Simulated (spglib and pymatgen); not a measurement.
Space group P-1 (No. 2); a = 6.200 Å, b = 7.601 Å, c = 8.698 Å, α = 98.37°, β = 104.48°, γ = 102.25°

```json
[
 {"atom": "Al", "site": "2i", "symmetry": "1", "x": "0.2381", "y": "0.3116", "z": "0.5808"},
 {"atom": "Al", "site": "2i", "symmetry": "1", "x": "0.5317", "y": "0.1052", "z": "0.7899"},
 {"atom": "Al", "site": "2i", "symmetry": "1", "x": "0.9843", "y": "0.2990", "z": "0.0221"},
 {"atom": "P", "site": "2i", "symmetry": "1", "x": "0.0091", "y": "0.0072", "z": "0.2599"},
 {"atom": "P", "site": "2i", "symmetry": "1", "x": "0.1995", "y": "0.5963", "z": "0.3431"},
 {"atom": "P", "site": "2i", "symmetry": "1", "x": "0.5221", "y": "0.3007", "z": "0.1304"},
 {"atom": "O", "site": "2i", "symmetry": "1", "x": "0.9464", "y": "0.1403", "z": "0.1548"},
 {"atom": "O", "site": "2i", "symmetry": "1", "x": "0.2243", "y": "0.1212", "z": "0.7327"},
 {"atom": "O", "site": "2i", "symmetry": "1", "x": "0.1364", "y": "0.8803", "z": "0.1734"},
 {"atom": "O", "site": "2i", "symmetry": "1", "x": "0.1713", "y": "0.0949", "z": "0.4268"},
 {"atom": "O", "site": "2i", "symmetry": "1", "x": "0.0627", "y": "0.5300", "z": "0.1552"},
 {"atom": "O", "site": "2i", "symmetry": "1", "x": "0.2613", "y": "0.4390", "z": "0.4167"},
 {"atom": "O", "site": "2i", "symmetry": "1", "x": "0.0657", "y": "0.6994", "z": "0.4307"},
 {"atom": "O", "site": "2i", "symmetry": "1", "x": "0.5614", "y": "0.2661", "z": "0.6496"},
 {"atom": "O", "site": "2i", "symmetry": "1", "x": "0.3551", "y": "0.7314", "z": "0.0109"},
 {"atom": "O", "site": "2i", "symmetry": "1", "x": "0.5210", "y": "0.1333", "z": "0.2115"},
 {"atom": "O", "site": "2i", "symmetry": "1", "x": "0.2810", "y": "0.3045", "z": "0.0389"},
 {"atom": "O", "site": "2i", "symmetry": "1", "x": "0.6557", "y": "0.4785", "z": "0.2506"}
]
```

Task: List the spots of the zero-order Laue zone for the beam along [211].

Result: one of each Friedel pair, out to 0.65 1/Å (kinematic intensities, thin crystal, no double diffraction; above 0.5 % of the strongest):

| hkl | g (1/Å) | d (Å) | I (%) |
|---|---|---|---|
| 0 1 -1 | 0.163 | 6.121 | 0.8 |
| 1 -1 -1 | 0.214 | 4.664 | 6.9 |
| 1 -2 0 | 0.284 | 3.515 | 12 |
| 0 2 -2 | 0.327 | 3.061 | 100 |
| 1 1 -3 | 0.369 | 2.710 | 0.7 |
| 1 -3 1 | 0.411 | 2.431 | 4.1 |
| 2 -2 -2 | 0.429 | 2.332 | 4.2 |
| 2 -1 -3 | 0.441 | 2.270 | 3.1 |
| 2 -3 -1 | 0.477 | 2.098 | 1.8 |
| 0 3 -3 | 0.490 | 2.040 | 20 |
| 2 0 -4 | 0.508 | 1.970 | 0.8 |
| 1 2 -4 | 0.511 | 1.956 | 17 |
| 1 -4 2 | 0.558 | 1.793 | 5.9 |
| 2 -4 0 | 0.569 | 1.758 | 6.5 |
| 3 -3 -3 | 0.643 | 1.555 | 19 |
| 0 4 -4 | 0.653 | 1.530 | 9.5 |

Coordinates from mp-1019514 of the Materials Project (computed, not measured). Analysis: spglib and pymatgen, 0.01 Å.
